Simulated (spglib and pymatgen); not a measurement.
# Li2(TaS2)3 structure problem

Li$_{2}$(TaS$_{2}$)$_{3}$: hexagonal, a = 5.7971 Å, b = 5.7971 Å, c = 12.9017 Å, α = 90.00°, β = 90.00°, γ = 120.00°.

### Question
Give the spacings of the planes (2 -2 3) and (1 -1 2) and the angle between them.

### Answer
d(2 -2 3) = 2.168 Å, d(1 -1 2) = 3.962 Å, angle between normals 7.6°; both lie in the zone [-1 -1 0].

### Question
Compute d for (2 -1 0) and (311) and their interplanar angle.

### Answer
d(2 -1 0) = 2.899 Å, d(311) = 1.384 Å, angle between normals 44.2°; both lie in the zone [-1 -2 5].

### Question
Give the spacings of the planes (-1 2 0) and (-1 -1 3) and the angle between them.

### Answer
d(-1 2 0) = 2.899 Å, d(-1 -1 3) = 2.404 Å, angle between normals 114.5°; both lie in the zone [211].

Coordinates from mp-755664 of the Materials Project (computed, not measured). (spglib and pymatgen; tolerance 0.01 Å.)
